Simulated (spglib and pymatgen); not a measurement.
An unreduced description of a crystal follows.

```yaml
crystal:
  lattice:
    - [7.28400, 0.00000, -3.63996]
    - [-7.28400, 0.00000, 0.00000]
    - [3.64200, 6.30813, -3.63996]
  atoms:
    - { symbol: As, position: [0.40444, 0.64902, 0.09958] }
    - { symbol: As, position: [0.96421, 0.64902, 0.53981] }
    - { symbol: As, position: [0.42436, 0.62909, 0.57966] }
    - { symbol: As, position: [0.40444, 0.08925, 0.09958] }
    - { symbol: Mg, position: [0.09103, 0.96243, 0.91299] }
    - { symbol: Rh, position: [0.02173, 0.42778, 0.98229] }
    - { symbol: Rh, position: [0.20299, 0.26841, 0.30103] }
    - { symbol: Rh, position: [0.78505, 0.26841, 0.71897] }
    - { symbol: Rh, position: [0.62568, 0.03173, 0.37834] }
    - { symbol: Rh, position: [0.78505, 0.85047, 0.71897] }
    - { symbol: Rh, position: [0.62568, 0.42778, 0.37834] }
```

Determine the space group and list the independent atoms.

Hexagonal, point group -6m2, Pearson symbol hP11; the primitive cell holds 11 atoms. Sites, in one of the equivalent choices of origin:

Space group P-6m2 (No. 187); a = b = 7.284 Å, c = 3.640 Å, α = β = 90.00°, γ = 120.00°

```
atom  site  symmetry       x       y       z
----  ----  --------  ------  ------  ------
Mg      1a      -6m2  0.0000  0.0000  0.0000
As      3k       mm2  0.3732  0.1866  0.5000
As      1c      -6m2  0.3333  0.6667  0.0000
Rh      3k       mm2  0.1940  0.3880  0.5000
Rh      3j       mm2  0.5346  0.0693  0.0000
```

Structure: Materials Project mp-16043, relaxed with DFT. (spglib and pymatgen; tolerance 0.01 Å.)
